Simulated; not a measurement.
A model phase of GeSe is tetragonal.

Simulated powder pattern, Cu Kα, λ = 1.54184 Å (kinematic, ideal powder, no thermal factors, no anomalous dispersion; the 18 strongest lines at most, above 1 %, up to 2θ = 90°):

```json
[
 {"2θ (°)": "20.71", "I/Imax (%)": "49"},
 {"2θ (°)": "27.63", "I/Imax (%)": "100"},
 {"2θ (°)": "33.22", "I/Imax (%)": "81"},
 {"2θ (°)": "36.65", "I/Imax (%)": "100"},
 {"2θ (°)": "42.46", "I/Imax (%)": "29"},
 {"2θ (°)": "46.50", "I/Imax (%)": "48"},
 {"2θ (°)": "50.00", "I/Imax (%)": "80"},
 {"2θ (°)": "52.80", "I/Imax (%)": "35"},
 {"2θ (°)": "57.31", "I/Imax (%)": "12"},
 {"2θ (°)": "60.62", "I/Imax (%)": "11"},
 {"2θ (°)": "63.82", "I/Imax (%)": "24"},
 {"2θ (°)": "72.96", "I/Imax (%)": "12"},
 {"2θ (°)": "75.67", "I/Imax (%)": "46"},
 {"2θ (°)": "77.23", "I/Imax (%)": "9.1"},
 {"2θ (°)": "77.92", "I/Imax (%)": "11"},
 {"2θ (°)": "80.12", "I/Imax (%)": "8.7"},
 {"2θ (°)": "84.53", "I/Imax (%)": "8.1"},
 {"2θ (°)": "89.33", "I/Imax (%)": "16"}
]
```

Q: Index the lines and give the lattice centring and cell parameters.

A: Centring P, a = b = 4.9043 Å, c = 4.2899 Å, α = β = γ = 90.00°. Lines: 20.71° (001), 27.63° (101), 33.22° (111), 36.65° (200), 42.46° (201), 46.50° (211), 50.00° (112), 52.80° (220), 57.31° (221), 60.62° (301), 63.82° (311), 72.96° (321), 75.67° (312), 77.23° (203), 77.92° (400), 80.12° (213), 84.53° (411), 89.33° (420). The structure behind the pattern has space group P4/nmm, origin choice 1 (No. 129); the lines alone need not fix it.

Cell and atoms are relaxed ones (PBE, not spin-polarised, no dispersion term). This is a model phase: the elements were set into a structure type, and it need not exist. By spglib and pymatgen, symprec 0.01 Å.
